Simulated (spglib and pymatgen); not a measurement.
Film: TmCuPbS3, Cmc2₁ (No. 36), a = 3.9216 Å, b = 13.1361 Å, c = 10.1393 Å, α = β = γ = 90.00°.

Substrate: TiO2, P4₂/mnm (No. 136), a = b = 4.5998 Å, c = 2.9592 Å, α = β = γ = 90.00°; face (100).

Q: How well do low-index faces of TmCuPbS3 match TiO2 (100)? Give a small common cell within about 3 % in length and 1 % in angle.

A: Several could match; the one computed here: lattice matching after Zur and McGill, cells up to 250 Å², about 3 % in length and 1 % in angle, strain as put on the film; geometry alone, chemistry at the interface ignored.

```csv
film face,film meshes,substrate meshes,area (Å²),side 1 (Å),side 2 (Å),angle (°),strain 1 (%),strain 2 (%)
(100),none,–,–,–,–,–,–,–
(010),6,17,231.4,12.78,18.18,84.6,-0.3,-2.7
(001),8,15,204.2,8.88,23.19,82.7,+0.7,-1.7
(110),none,–,–,–,–,–,–,–
```

TiO2: Structure: Materials Project mp-2657, relaxed with DFT.

Structure: Materials Project mp-1216911, relaxed with DFT. (spglib and pymatgen; tolerance 0.01 Å.)
